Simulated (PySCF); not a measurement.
Vertical excitations of a molecule C4H9O, multiplicity 2 from TDA-PBE/def2-SVPD (PySCF), as energy in eV (oscillator strength): 3.79 (0.023), 4.55 (0.003), 4.85 (0.004), 5.10 (0.001), 5.39 (0.021), 5.53 (0.003), 5.66 (0.001), 5.82 (0.002), 6.03 (0.000), 6.24 (0.001). Coordinates come from a r2SCAN-D4/def2-SVP optimisation. Other conformers were not sampled.

Identify the compound among the candidates.
(A) [CH2]C(C)(C)O
(B) [CH2]CCCO
(C) CC[CH]CO
(D) C[CH]COC

B, [CH2]CCCO
